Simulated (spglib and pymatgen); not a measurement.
## HoAs: a form to analyse

A powder of HoAs is cubic.

Simulated powder pattern, Cu Kα, λ = 1.54184 Å (kinematic, ideal powder, no thermal factors, no anomalous dispersion; the 18 strongest lines at most, above 1 %, up to 2θ = 90°):

```csv
2θ (°),I/Imax (%)
26.72,24
30.95,100
44.34,75
52.52,12
55.05,26
64.50,12
71.11,5.0
73.26,34
81.62,26
87.77,4.1
```

**Question.** What lattice and cell parameters give these lines?

**Answer.** With 1/d² = (h² + k² + l²)/a², the values of sin²θ stand in the ratios 3 : 4 : 8 : 11 : 12 : 16 : 19 : 20 : 24 : 27. Centring F, a = 5.779 Å, b = 5.779 Å, c = 5.779 Å, α = 90.00°, β = 90.00°, γ = 90.00°. Lines: 26.72° (111), 30.95° (200), 44.34° (220), 52.52° (311), 55.05° (222), 64.50° (400), 71.11° (331), 73.26° (420), 81.62° (422), 87.77° (511)+(333). The structure behind the pattern has space group Fm-3m (No. 225); the lines alone need not fix it.

The structure is the DFT-relaxed one (GGA, GGA+U or r2SCAN) of Materials Project entry mp-295. Analysis: spglib and pymatgen, 0.01 Å.
